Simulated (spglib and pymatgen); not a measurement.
Simulated powder pattern, Cu Kα1, λ = 1.54056 Å (kinematic, ideal powder, no thermal factors, no anomalous dispersion; the 14 strongest lines at most, above 1 %, up to 2θ = 90°):

```json
[
 {"2θ (°)": "10.15", "I/Imax (%)": "34"},
 {"2θ (°)": "12.26", "I/Imax (%)": "14"},
 {"2θ (°)": "13.75", "I/Imax (%)": "41"},
 {"2θ (°)": "17.87", "I/Imax (%)": "49"},
 {"2θ (°)": "18.61", "I/Imax (%)": "100"},
 {"2θ (°)": "19.63", "I/Imax (%)": "30"},
 {"2θ (°)": "20.37", "I/Imax (%)": "49"},
 {"2θ (°)": "24.11", "I/Imax (%)": "71"},
 {"2θ (°)": "26.49", "I/Imax (%)": "54"},
 {"2θ (°)": "28.10", "I/Imax (%)": "90"},
 {"2θ (°)": "29.13", "I/Imax (%)": "14"},
 {"2θ (°)": "30.02", "I/Imax (%)": "42"},
 {"2θ (°)": "38.83", "I/Imax (%)": "20"},
 {"2θ (°)": "44.61", "I/Imax (%)": "20"}
]
```

Question: Which structure gives this pattern?
(A) FePO4, P6₄22 (No. 181), a = b = 5.3138 Å, c = 11.7111 Å, α = β = 90.00°, γ = 120.00°
(B) BPO4, P3₁21 (No. 152), a = b = 4.4610 Å, c = 9.9120 Å, α = β = 90.00°, γ = 120.00°
(C) Mo2P2O11, P2₁/m (No. 11), a = 7.4698 Å, b = 6.3448 Å, c = 9.0190 Å, α = γ = 90.00°, β = 105.04°
(D) Bi2MoO6, Cmce (No. 64), a = 5.4466 Å, b = 16.8993 Å, c = 5.4640 Å, α = β = γ = 90.00°

Answer: C, Mo2P2O11, P2₁/m (No. 11), a = 7.4698 Å, b = 6.3448 Å, c = 9.0190 Å, α = γ = 90.00°, β = 105.04°

Other candidates: BPO4, DFT-relaxed, Materials Project mp-11653; FePO4, DFT-relaxed, Materials Project mp-19752; Bi2MoO6, DFT-relaxed, Materials Project mp-555658.

The structure is the DFT-relaxed one (GGA, GGA+U or r2SCAN) of Materials Project entry mp-504196. Worked out with spglib and pymatgen to 0.01 Å.
